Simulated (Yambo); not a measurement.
Yambo run on SrGaGeH (space group P3m1, No. 156). The wavefunctions are norm-conserving PBE (stringent potentials; Quantum ESPRESSO, 124 Ry, without SOC) ones on a 3×3×2 mesh (27 occupied bands); a = b = 4.202 Å, c = 4.848 Å, α = β = 90.00°, γ = 120.00°.

Yambo input:

```
rim_cut
gw0
dyson
el_el_corr
HF_and_locXC
ppa
em1d
RandQpts= 1000000
RandGvec= 1 Ry
EXXRLvcs= 124 Ry
VXCRLvcs= 496 Ry
Chimod= "HARTREE"
% BndsRnXp
 9 | 343 |
%
NGsBlkXp= 9 Ry
% LongDrXp
 1.0 | 1.0 | 1.0 |
%
PPAPntXp= 27.2114 eV
% GbndRnge
 1 | 343 |
%
GTermKind= "BG"
DysSolver= "n"
ExtendOut
% QPkrange
 2 | 2 | 27 | 28 |
%
```

k points by index: 2 = A.

Resulting energies as the program prints them:

```
#    K-point    Band    Eo [eV]    E [eV]    E-Eo [eV]    Vxc [eV]    Vnlxc [eV]    Sc|Eo [eV]    Sc|E [eV]    dSc/dw|Eo [eV]    Re(Z)    Im(Z)
#
    2    27    0.000000    -0.514206    -0.514206    -11.76348    -13.09200    0.676372    0.814311    -7.298723    0.788502    -0.001428
    2    28    0.509915    0.575887    0.065972    -13.71869    -9.454134    -4.181158    -4.198589    -7.178367    0.791262    -0.001369
```
(The two width columns are left out.) Convergence of these settings isn't established.

Geometry relaxed with PBEsol.
